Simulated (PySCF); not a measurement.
Gas-phase reaction: TaCl5 + 2 CF4 = TaF5 + 3 ClF + 2 CCl

Energies from PySCF, thermal terms from the rigid-rotor harmonic-oscillator model, ideal gas at 1 bar. † marks an energy on the PBE0/def2-TZVP geometry and frequencies; other levels use their own. MP2 and CCSD(T) freeze the core. Open shells (unrestricted): CCl (multiplicity 2); the rest are closed-shell singlets. Spin-orbit splitting is ignored; it lowers the true energy and changes the entropy of CCl. Ta: scalar-relativistic def2 core potential, no spin-orbit coupling. MP2 isn't extrapolated to the basis-set limit. CCSD(T) isn't extrapolated to the basis-set limit.

| level | ΔH°(298 K), kJ |
|---|---|
| CCSD(T)/def2-SVP† | 1636 |
| MP2/def2-SVP† | ? |
| MP2/def2-TZVPP† | ? |
| PBE/def2-SVP | ? |
| PBE0/def2-QZVP† | 1552 |
| ωB97M-V/def2-TZVP† | 1543 |

Q: Some entries are withheld; supply them.

A: 
- MP2/def2-SVP†, ΔH°(298 K), kJ: 1744
- MP2/def2-TZVPP†, ΔH°(298 K), kJ: 1649
- PBE/def2-SVP, ΔH°(298 K), kJ: 1665
